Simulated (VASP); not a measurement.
# BaAg2As2 with PW91: from relaxation to properties, part 2 of 2

Aim: relax BaAg2As2, then compute properties on the relaxed cell. The start is a cell from a database of measured crystal structures.

VASP 6.6.1, plane waves and PAW; the level of theory is named at each step.

So far. Step 5 (Single point with fields (PW91)): In this run the pressure is 0.04 GPa, small enough to go on. Step 6 (Band structure (PW91)): There is no gap at this level.

## 7. Total and projected DOS (PW91)

Here the states are counted by energy and projected on the atoms. The mesh is finer than in the run before.

Input file INCAR:

```
SYSTEM = BaAg2As2
PREC = Accurate
ENCUT = 400
EDIFF = 1E-06
NELM = 100
ISMEAR = -5
SIGMA = 0.2
LREAL = .FALSE.
ALGO = Normal
GGA = 91
NBANDS = 36
LORBIT = 11
LWAVE = .FALSE.
LCHARG = .FALSE.
KPAR = 2
NEDOS = 2001
```

Input file POSCAR:

```
BaAg2As2
1.0
    3.2606493157     -3.2674389661      0.0083988657
    3.2606493157      3.2674389661      0.0083988657
   -3.2273052772      0.0000000000      5.6372907904
Ba Ag As
1 2 2
Direct
    0.0000000000      0.0000000000      0.0000000000
    0.7320500276      0.2679499724      0.5000000000
    0.2679499724      0.7320500276      0.5000000000
    0.6352417970      0.6352417970      0.2327062854
    0.3647582030      0.3647582030      0.7672937146
```

Input file KPOINTS:

```
Automatic mesh
0
Gamma
9 9 7
0 0 0
```

Potentials, in the order of the species: Ba_sv, Ag and As (PBE family, release 64).

On the command line:

```console
$ mpirun -np 2 vasp_std
```

Run time: 4.5 min. Hardware: 2 MPI ranks of Intel Xeon Platinum 8488C (Sapphire Rapids), shared host; peak memory 1 GiB.

With tetrahedra the forces and stress of a metal are not exact derivatives of the energy.

Numbers from this step:

| Property | Result |
| --- | --- |
| SCF cycles | 14 |
| irreducible k-points | 160 |
| free energy (TOTEN) | -19.32 eV |
| Fermi energy | 5.293 eV |
| pressure | 0.07683 GPa |
| DOS at the Fermi level | 1.682 states/eV/cell |

The density of states has structure finer than the step of the table below, so its rows give means over 0.5 eV, whole bins alone (the curve runs from -12.0 to 3.98 eV). Peaks (eV: height): total -10.05: 7.03, -5.38: 13.3, -5.03: 16.5, -4.43: 22.0; Ag d -5.38: 8.92, -4.43: 19.6; As p -5.38: 1.02, -5.12: 0.801, -2.78: 0.628, -1.91: 1.28; Ag s -5.55: 0.371, -2.78: 0.384, 2.50: 0.318, 2.94: 0.274.

States under -12.0 eV and over 4.0 eV are left out. Density of states against energy, zero at the Fermi level; means over each step; 7 of 8 lines; values in states/eV/cell:

| energy (eV) | total | Ag d | As p | Ba d | Ag s | Ag p | As s |
| --- | --- | --- | --- | --- | --- | --- | --- |
| -11.5 | 3.33 | 0.0597 | 0.0139 | 0.00721 | 0.0332 | 0.0274 | 1.71 |
| -11.0 | 0.468 | 0.00904 | 0.00150 | 3.1e-4 | 0.00390 | 0.00373 | 0.232 |
| -10.5 | 0.479 | 0.0136 | 0.00595 | 0.00106 | 0.0224 | 0.00493 | 0.252 |
| -10.0 | 3.51 | 0.175 | 0.0412 | 0.00735 | 0.0626 | 0.0640 | 1.96 |
| -9.5 | 0 | 0 | 0 | 0 | 0 | 0 | 0 |
| -9.0 | 0 | 0 | 0 | 0 | 0 | 0 | 0 |
| -8.5 | 0 | 0 | 0 | 0 | 0 | 0 | 0 |
| -8.0 | 0 | 0 | 0 | 0 | 0 | 0 | 0 |
| -7.5 | 0 | 0 | 0 | 0 | 0 | 0 | 0 |
| -7.0 | 0 | 0 | 0 | 0 | 0 | 0 | 0 |
| -6.5 | 0 | 0 | 0 | 0 | 0 | 0 | 0 |
| -6.0 | 0.725 | 0.348 | 0.0907 | 0.00348 | 0.0416 | 0.00204 | 0.00225 |
| -5.5 | 7.99 | 5.14 | 0.620 | 0.0271 | 0.270 | 0.0378 | 0.00792 |
| -5.0 | 13.8 | 10.7 | 0.606 | 0.0388 | 0.133 | 0.0685 | 0.0459 |
| -4.5 | 16.0 | 13.8 | 0.280 | 0.0385 | 0.116 | 0.0546 | 0.0498 |
| -4.0 | 3.55 | 2.37 | 0.244 | 0.0116 | 0.127 | 0.0540 | 0.0379 |
| -3.5 | 1.85 | 0.646 | 0.278 | 0.0134 | 0.102 | 0.0705 | 0.0484 |
| -3.0 | 2.49 | 0.754 | 0.388 | 0.0287 | 0.200 | 0.0781 | 0.0749 |
| -2.5 | 2.66 | 0.712 | 0.505 | 0.0439 | 0.165 | 0.102 | 0.0485 |
| -2.0 | 4.45 | 0.864 | 1.03 | 0.164 | 0.0861 | 0.217 | 0.0403 |
| -1.5 | 2.48 | 0.435 | 0.603 | 0.0975 | 0.0570 | 0.126 | 0.0366 |
| -1.0 | 1.88 | 0.302 | 0.479 | 0.0709 | 0.0524 | 0.0951 | 0.0375 |
| -0.5 | 1.31 | 0.197 | 0.353 | 0.0546 | 0.0339 | 0.0672 | 0.0251 |
| 0.0 | 1.52 | 0.156 | 0.350 | 0.0833 | 0.0390 | 0.102 | 0.0641 |
| 0.5 | 2.13 | 0.177 | 0.442 | 0.155 | 0.0928 | 0.121 | 0.117 |
| 1.0 | 1.10 | 0.0720 | 0.173 | 0.126 | 0.0741 | 0.0398 | 0.0613 |
| 1.5 | 1.03 | 0.0525 | 0.114 | 0.150 | 0.0856 | 0.0316 | 0.0493 |
| 2.0 | 2.48 | 0.123 | 0.233 | 0.443 | 0.177 | 0.108 | 0.0893 |
| 2.5 | 3.48 | 0.175 | 0.325 | 0.654 | 0.254 | 0.152 | 0.107 |
| 3.0 | 4.17 | 0.199 | 0.440 | 0.906 | 0.215 | 0.182 | 0.0844 |
| 3.5 | 3.79 | 0.146 | 0.396 | 1.03 | 0.144 | 0.162 | 0.0564 |

The finer mesh and the other smearing move the Fermi level by -0.01 eV from the 6×6×5 run, a small shift, which tests the Fermi level alone. Of the states within 0.3 eV of the Fermi level, the largest shares in the PAW spheres are As p 23 %, Ag d 10 % and Ag p 7 %. The rest lies in smaller channels or between the spheres.

## 8. Core levels (PW91)

Core levels shift with the potential at each site, so they tell like atoms on unlike sites apart.

Input file INCAR:

```
SYSTEM = BaAg2As2
PREC = Accurate
ENCUT = 400
EDIFF = 1E-06
NELM = 100
ISMEAR = 1
SIGMA = 0.2
LREAL = .FALSE.
ALGO = Normal
GGA = 91
NBANDS = 27
LORBIT = 11
LWAVE = .FALSE.
LCHARG = .FALSE.
KPAR = 2
ICORELEVEL = 1
```

POSCAR is that of step 7.

Input file KPOINTS:

```
Automatic mesh
0
Gamma
6 6 5
0 0 0
```

On the command line:

```console
$ mpirun -np 2 vasp_std
```

The job ended after 74 s (2 MPI ranks; peak memory 0.52 GiB).

These are scalar-relativistic Kohn-Sham levels of the ground state, with no core hole, so they are not binding energies.

This step gave:

| Item | Value |
| --- | --- |
| SCF cycles | 13 |
| bands | 27 |
| irreducible k-points | 55 |
| free energy (TOTEN) | -19.33 eV |
| Fermi energy | 5.303 eV |
| pressure | 0.04090 GPa |

Kohn-Sham core levels. Core levels, by row:

```csv
atom,shell,level below the Fermi level (eV)
Ba1,1s,37244
Ba1,2s,5882
Ba1,2p,5273
Ba1,3s,1237
Ba1,3p,1042
Ba1,3d,759
Ba1,4s,238.1
Ba1,4p,175.2
Ba1,4d,83.95
Ag2,1s,25323
Ag2,2s,3726
Ag2,2p,3342
Ag2,3s,681.1
Ag2,3p,554.9
Ag2,3d,356
Ag2,4s,92.32
Ag2,4p,55.77
Ag3,1s,25323
Ag3,2s,3726
Ag3,2p,3342
Ag3,3s,681.1
Ag3,3p,554.9
Ag3,3d,356
Ag3,4s,92.32
Ag3,4p,55.77
As4,1s,11713
As4,2s,1481
As4,2p,1298
As4,3s,185.1
As4,3p,128.5
As4,3d,35.49
As5,1s,11713
As5,2s,1481
As5,2p,1298
As5,3s,185.1
As5,3p,128.5
As5,3d,35.49
```

Atoms of one element give levels within 0.1 eV of each other.

## 9. Summary of results

```json
{"relaxed volume": "24.06 Å³/atom", "relaxed conventional cell a, b, c": "6.521, 6.535, 6.496 Å; angles 90.0, 119.6, 90.0°", "space group after relaxing, within 0.02 Å": "C2/m (No. 12)", "band gap": "none, a metal", "DOS at the Fermi level": "1.68 states/eV/cell", "shallowest level of the frozen cores": "As4 3d, 35.5 eV deep"}
```

With PW91, BaAg2As2 relaxes to 24.06 Å³/atom in space group C2/m and comes out as a metal. Against the listed cell the volume lies +4.5 %. Band structure (PW91): Of the bands kept, 2 cross the Fermi level on this path. Spin-orbit coupling is left out, and with elements this heavy it would split and shift bands near the Fermi level. The k-sampling is coarse for a metal, so the Fermi level, pressures and the shape of the cell carry errors. No search among competing phases was made, and a listed structure need not be the one stable at ambient conditions. All values are for a static lattice at zero temperature.

[Lines on the potential files, build, host, timing and source positions are cut from VASP's logs without a mark.]

[Logs are printed without paths, hosts, clocks, repeated set-up lines and the standing remarks that a program may print on its own settings, such as how far it seeks lower states.]

[Hosts, paths, dates, database ids (printed as entryN), source tags and the programs' standing remarks are cut or masked in the printed files.]

[A measured line is paired with the nearest computed mode of its activity, which favours agreement.]

[In band tables of VASP the shares of atoms and orbitals are scaled to a sum of 1 inside the atoms' spheres.]
